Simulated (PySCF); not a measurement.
Si(AsH2)(F)2(Me) (CH5AsF2Si), SMILES C[Si](F)(F)[AsH2]. Heavy atoms are numbered as in [CH3:1][Si:2]([F:3])([F:4])[AsH2:5]. Hydrogens are named by the atom that carries them.

The structure is a stationary point at B3LYP-D3(BJ)/def2-SVP. The structure was generated by enumeration, and PubChem lists no compound with its InChIKey, so it may never have been made.

The numbers are results of PySCF with PBE/pcSseg-1, not measurements.

GIAO shieldings, no solvent; atoms alike by connectivity are averaged. δ = σ(ref) − σ: ¹³C against TMS (σ = 182.0 ppm); ²⁹Si against TMS (σ = 335.4 ppm); ¹⁹F against CFCl3 (σ = 133.6 ppm); ⁷⁵As against AsH3 (σ = 1870.9 ppm); ¹H against TMS (σ = 31.49 ppm), references at their B3LYP-D3(BJ)/def2-TZVP geometries, non-relativistic.

Estimate the chemical shifts. (An estimate is asked for; the answer gives what the named calculation found.)


| nucleus | atoms | count | δ (ppm) |
|---|---|---|---|
| ¹³C | C1 (CH3) | 1 | 9.3 |
| ²⁹Si | Si2 | 1 | 39.9 |
| ¹⁹F | F3 | 2 | -146.7 |
| ⁷⁵As | As5 (AsH2) | 1 | -3.3 |
| ¹H | H on As5 | 2 | 2.17 |
| ¹H | H on C1 | 3 | 0.89 |
